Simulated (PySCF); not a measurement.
Gas-phase reaction: Al(CH₃)₃ + C₂H₄ + F₂ ⇌ Al(CH₃)F₂ + C₄H₁₀ (n-butane)

Energies from PySCF, thermal terms from the rigid-rotor harmonic-oscillator model, ideal gas at 1 bar. S°(298 K) at PBE0/def2-TZVP differs from the NASA 1993 table for C₄H₁₀ (n-butane) (-9 J/mol/K); whether the harmonic model or the table's entry is off was not settled. † marks an energy on the PBE0/def2-TZVP geometry and frequencies; other levels use their own. MP2 and CCSD(T) freeze the core. 6-31G* has spherical d functions here. All species are closed-shell singlets. B3LYP is the form with VWN-RPA correlation. Methyl groups turn as free rotors in Al(CH₃)₃, Al(CH₃)F₂. Al(CH₃)F₂: computed as isolated molecules; such fragments, hydroxides, amides, oligomers or adducts are transient or little studied in the gas. MP2 isn't extrapolated to the basis-set limit; its ΔH°(298 K) is -1006.6 kJ in def2-SVP and -1002.6 kJ in def2-TZVPP. CCSD(T) isn't extrapolated to the basis-set limit. The harmonic model lacks anharmonicity and excited electronic states, which grow with temperature; levels with a mode under 35 cm⁻¹ are left out. Internal rotation in C₄H₁₀ (n-butane) is treated as a harmonic vibration of one conformer, which makes the entropy rough.

ΔH° and ΔS° at 298 K: B3LYP/6-31G* -943 kJ, -159 J/K; CCSD(T)/def2-SVP† -960 kJ, -159 J/K; HF/def2-TZVP† -999 kJ, -159 J/K; MP2/def2-SVP† -1007 kJ, -159 J/K; PBE/def2-SVP -913 kJ, -160 J/K.

Task: With the heat capacities included, give log10 K (1 bar) at 600, 800, 1200, 1600, 1800 K from B3LYP/6-31G*, CCSD(T)/def2-SVP†, HF/def2-TZVP†, MP2/def2-SVP†, PBE/def2-SVP.

Result: 
| T (K) | B3LYP/6-31G* | CCSD(T)/def2-SVP† | HF/def2-TZVP† | MP2/def2-SVP† | PBE/def2-SVP |
|---|---|---|---|---|---|
| 600 | 73.7 | 75.2 | 78.6 | 79.2 | 71.0 |
| 800 | 53.1 | 54.2 | 56.8 | 57.3 | 51.1 |
| 1200 | 32.6 | 33.3 | 35.1 | 35.4 | 31.2 |
| 1600 | 22.4 | 23.0 | 24.3 | 24.5 | 21.4 |
| 1800 | 19.0 | 19.5 | 20.7 | 20.9 | 18.1 |
